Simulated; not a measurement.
Some atoms of an NVE trajectory of AlN (zinc blende; a metastable form), cell Al32N32, started from the crystal [in the run: it stayed crystalline; mean temperature 2695 K (target 2580 K); density 3.03 g/cm³, volume +7 % from the start crystal's; mean pressure 0.9 GPa against a target of 0]; time step 1.0 fs, velocity Verlet. The numbers are results of PBE (plane waves, PAW), not measurements. On the run's last frame a denser k-mesh moved the forces by 0.035 eV/Å rms, the static pressure by 0.22 GPa and the free energy by -13 meV/atom, which is about how far such values are converged.

```json
[
 {"atom": "Al14", "mass (u)": "26.982", "x y z (Å)": "-0.35561 2.03334 6.92877", "v (Å/fs)": "-0.019565 0.005002 -0.008045", "F (eV/Å)": "-1.7828 4.0678 -1.7788"},
 {"atom": "N19", "mass (u)": "14.007", "x y z (Å)": "2.71803 5.46085 1.22704", "v (Å/fs)": "0.002447 0.009695 -0.018814", "F (eV/Å)": "1.0326 0.1786 -0.0831"},
 {"atom": "Al21", "mass (u)": "26.982", "x y z (Å)": "-0.61161 4.35758 0.20775", "v (Å/fs)": "-0.010827 -0.014582 0.003123", "F (eV/Å)": "0.6352 -0.2322 -2.8359"},
 {"atom": "N25", "mass (u)": "14.007", "x y z (Å)": "0.65991 5.45579 7.97113", "v (Å/fs)": "-0.004670 -0.008207 -0.005902", "F (eV/Å)": "0.3959 0.4186 -0.0677"},
 {"atom": "N33", "mass (u)": "14.007", "x y z (Å)": "5.35117 0.81775 3.61466", "v (Å/fs)": "0.041807 0.023538 -0.014894", "F (eV/Å)": "-0.9271 0.7720 -0.7793"},
 {"atom": "Al55", "mass (u)": "26.982", "x y z (Å)": "6.19029 4.34918 2.27575", "v (Å/fs)": "-0.009906 0.003386 -0.001440", "F (eV/Å)": "-1.0612 0.8177 0.0396"}
]
```

### Question
Give their positions one step later.

### Answer
x' = x + vΔt + FΔt²/(2m), with 1 eV/(Å·u) = 0.0096485 Å/fs².
```json
[
 {"atom": "Al14", "x' y' z' (Å)": "-0.37549 2.03907 6.92041"},
 {"atom": "N19", "x' y' z' (Å)": "2.72084 5.47060 1.20820"},
 {"atom": "Al21", "x' y' z' (Å)": "-0.62233 4.34296 0.21037"},
 {"atom": "N25", "x' y' z' (Å)": "0.65538 5.44773 7.96521"},
 {"atom": "N33", "x' y' z' (Å)": "5.39266 0.84155 3.59950"},
 {"atom": "Al55", "x' y' z' (Å)": "6.18020 4.35271 2.27432"}
]
```
